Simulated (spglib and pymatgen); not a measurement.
```cif
data_Ba12In8O36W4
_chemical_formula_sum 'Ba12 In8 W4 O36'
_space_group_name_H-M_alt 'Immm'
_space_group_IT_number 71
_space_group_name_Hall '-I 2 2'
_cell_length_a 5.97469
_cell_length_b 8.45859
_cell_length_c 17.95064
_cell_angle_alpha 90.000
_cell_angle_beta 90.000
_cell_angle_gamma 90.000
loop_
_atom_site_label
_atom_site_type_symbol
_atom_site_symmetry_multiplicity
_atom_site_Wyckoff_symbol
_atom_site_fract_x
_atom_site_fract_y
_atom_site_fract_z
_atom_site_occupancy
Ba1 Ba 8 l 0.00000 0.25870 0.16110 1
Ba2 Ba 4 h 0.00000 0.23430 0.50000 1
In1 In 4 i 0.00000 0.00000 0.33070 1
In2 In 2 a 0.00000 0.00000 0.00000 1
In3 In 2 d 0.00000 0.50000 0.00000 1
W1 W 4 j 0.50000 0.00000 0.16750 1
O1 O 8 l 0.00000 0.26820 0.32970 1
O2 O 4 g 0.00000 0.24150 0.00000 1
O3 O 8 m 0.26990 0.00000 0.09080 1
O4 O 8 m 0.25070 0.00000 0.41300 1
O5 O 8 m 0.26330 0.00000 0.24460 1
```

Task: Decompose the zone-centre vibrations into irreducible representations and say which are IR or Raman active.

Result: Point group mmm, 30 atoms in the primitive cell, 90 modes. Γ = 14Ag + 7B1g + 10B2g + 11B3g + 5Au + 16B1u + 13B2u + 14B3u. Acoustic: B1u + B2u + B3u. IR active: 15B1u + 12B2u + 13B3u. Raman active: 14Ag + 7B1g + 10B2g + 11B3g. Silent: 5Au. (Labels as in phonopy's character tables, standard setting.)

Structure: Materials Project mp-1228476, relaxed with DFT. Analysis: spglib and pymatgen, 0.01 Å.
